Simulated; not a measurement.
Dissociation curve of CH, doublet.

Methods: CASSCF(5,5)/aug-cc-pVDZ.

The active space was taken from AVAS on the full valence shells. The lowest solution found at each distance is kept, so the active orbitals can change their character along the curve. Natural occupation numbers of the active orbitals:

| R / Å | occupations |
|---|---|
| 0.89 | 1.99 1.93 1.00 0.07 0.01 |
| 0.95 | 1.99 1.93 1.00 0.07 0.01 |
| 1.01 | 1.99 1.93 1.00 0.07 0.02 |
| 1.04 | 1.98 1.93 1.00 0.07 0.02 |
| 1.09 | 1.98 1.93 1.00 0.07 0.02 |
| 1.13 | 1.98 1.93 1.00 0.07 0.02 |
| 1.16 | 1.98 1.93 1.00 0.07 0.03 |
| 1.21 | 1.97 1.93 1.00 0.07 0.03 |
| 1.24 | 1.97 1.93 1.00 0.07 0.03 |
| 1.29 | 1.97 1.93 1.00 0.06 0.04 |
| 1.38 | 1.96 1.92 1.00 0.06 0.05 |
| 1.53 | 1.95 1.90 1.00 0.08 0.06 |
| 1.69 | 1.95 1.86 1.00 0.13 0.06 |
| 1.89 | 1.95 1.78 1.00 0.21 0.05 |
| 2.03 | 1.95 1.71 1.00 0.29 0.05 |
| 2.24 | 1.95 1.58 1.00 0.42 0.05 |
| 2.51 | 1.95 1.41 1.00 0.58 0.05 |
| 2.79 | 1.95 1.28 1.00 0.72 0.05 |
| 3.06 | 1.95 1.19 1.00 0.81 0.05 |
| 3.36 | 1.95 1.12 1.00 0.88 0.05 |
| 3.96 | 1.95 1.05 1.00 0.95 0.05 |
| 4.57 | 1.95 1.02 1.00 0.98 0.05 |
